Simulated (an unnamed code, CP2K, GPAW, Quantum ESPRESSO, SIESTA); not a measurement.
Code comparison for NbP₂ (P1, 6 atoms in the cell)

Self-consistent single point, at a second geometry (lattice scaled by 0.98). First geometry:

```
CELL_PARAMETERS angstrom
      4.44400    -1.65186     0.00000
      4.44400     1.65186     0.00000
     -3.68225     0.00000     6.62290
ATOMIC_POSITIONS crystal
  Nb 0.84296 0.83170 0.79699
  Nb 0.16677 0.15932 0.19706
  P  0.60276 0.59334 0.90228
  P  0.40382 0.40593 0.10188
  P  0.12277 0.14174 0.52829
  P  0.86092 0.86797 0.47349
```

Shared settings, as the unnamed code writes them: kpoints.mp_grid.grid = 6 6 3; scf.occupations.method = fermi_dirac; scf.occupations.width = 0.0073 Ry. Potentials and cutoffs stand in the table.

| code | model | ΔF from the first geometry (meV/atom) | pressure (GPa) | largest force (eV/Å) | cutoff |
|---|---|---|---|---|---|
| unnamed code | LDA (PW92), PAW files made with PBE | -18.0 | 2.32 | 1.132 | default |
| CP2K | LDA (Pade form), GPW, DZVP-MOLOPT-SR-GTH basis, GTH-PADE potentials (GTH_POTENTIALS) | -22.1 | 1.54 | 1.128 | grid 500 Ry |
| GPAW | LDA (Perdew-Wang 92), GPAW PAW datasets LDA (gpaw-data 1.0.1) | -19.9 | 1.95 | 1.127 | 600 eV |
| SIESTA | LDA PW92, numerical atomic orbitals DZP, PseudoDojo LDA standard norm-conserving potentials (rewritten from UPF to PSML) | -17.1 | 2.59 | 1.170 | grid 400 Ry |
| Quantum ESPRESSO | LDA (PZ), GBRV 1.5 ultrasoft (LDA) pseudopotentials | -17.9 | 2.27 | 1.131 | 40 Ry |

Size of the force on each atom (eV/Å): Sizes of forces hide their directions.

| code | Nb1 | Nb2 | P3 | P4 | P5 | P6 |
|---|---|---|---|---|---|---|
| unnamed code | 0.712 | 1.132 | 0.515 | 0.306 | 0.619 | 0.147 |
| CP2K | 0.721 | 1.128 | 0.536 | 0.266 | 0.600 | 0.152 |
| GPAW | 0.727 | 1.127 | 0.508 | 0.314 | 0.633 | 0.176 |
| SIESTA | 0.598 | 1.170 | 0.681 | 0.234 | 0.617 | 0.195 |
| Quantum ESPRESSO | 0.714 | 1.131 | 0.518 | 0.305 | 0.621 | 0.148 |

On the unnamed code's run: spin polarisation is off.

The spread over the programs that give each value: ΔF from the first geometry within 5.0 meV/atom; pressure within 1.05 GPa; largest force within 0.043 eV/Å.

CP2K and SIESTA use small atom-centred bases, whose incompleteness enters pressures, forces and empty levels differently from a plane-wave cutoff. The unnamed code's pressure is given at a fixed set of plane waves, as the other plane-wave codes print theirs. The same LDA comes in different parametrisations, which differ slightly. In the force vectors, SIESTA (by 0.179) lies more than 0.08 eV/Å from the median of the plane-wave programs.

The starting cell comes from a database of computed structures (which also holds hypothetical and non-ambient phases and stackings), without a prior relaxation at this level. Its atoms were displaced at random from the sites of space group no. 12. For this run, on top of that: lattice scaled by 0.98.

Keys are those of the unnamed code.
